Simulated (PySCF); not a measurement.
Gas-phase reaction: 2 TiCl4.NH3 + 2 N2 → 2 TiCl4 + 3 N2H2

Method: PySCF energies plus ideal-gas RRHO corrections (1 bar). † marks an energy on the PBE0/def2-TZVP geometry and frequencies; other levels use their own. MP2 and CCSD(T) freeze the core. 6-31G* has spherical d functions here. All species are closed-shell singlets. Adducts (TiCl4.NH3) have no counterpoise correction, and HF, PBE, BLYP, B3LYP and PBE0 lack dispersion. TiCl4.NH3: computed as isolated molecules; such fragments, hydroxides, amides, oligomers or adducts are transient or little studied in the gas. MP2 isn't extrapolated to the basis-set limit; its ΔH°(298 K) is 895.5 kJ in def2-SVP and 870.5 kJ in def2-TZVPP. CCSD(T) isn't extrapolated to the basis-set limit. The harmonic model lacks anharmonicity and excited electronic states, which grow with temperature; levels with a mode under 35 cm⁻¹ are left out. Soft modes under 120 cm⁻¹ make the harmonic entropy rough for TiCl4.NH3, TiCl4. Warning, large T1 diagnostic: TiCl4, TiCl4.NH3 (CCSD(T)/def2-SVP†).

ΔH° and ΔS° at 298 K: BLYP/def2-TZVP† 715 kJ, 154 J/K; CCSD(T)/def2-SVP† 842 kJ, 154 J/K; HF/6-31G* 899 kJ, 164 J/K; HF/def2-TZVP† 856 kJ, 154 J/K; M06-2X/def2-TZVP† 840 kJ, 154 J/K; MP2/def2-TZVPP† 871 kJ, 154 J/K.

Q: With the heat capacities included, give log10 K (1 bar) at 500, 1000, 1200, 1600, 2500 K from BLYP/def2-TZVP†, CCSD(T)/def2-SVP†, HF/6-31G*, HF/def2-TZVP†, M06-2X/def2-TZVP†, MP2/def2-TZVPP†.

A: 
```csv
T (K),BLYP/def2-TZVP†,CCSD(T)/def2-SVP†,HF/6-31G*,HF/def2-TZVP†,M06-2X/def2-TZVP†,MP2/def2-TZVPP†
500,-66.9,-80.1,-85.5,-81.6,-80.0,-83.1
1000,-30.3,-36.9,-39.3,-37.7,-36.8,-38.4
1200,-24.3,-29.8,-31.7,-30.4,-29.7,-31.0
1600,-16.9,-21.0,-22.2,-21.5,-20.9,-21.9
2500,-9.0,-11.6,-12.2,-11.9,-11.6,-12.2
```
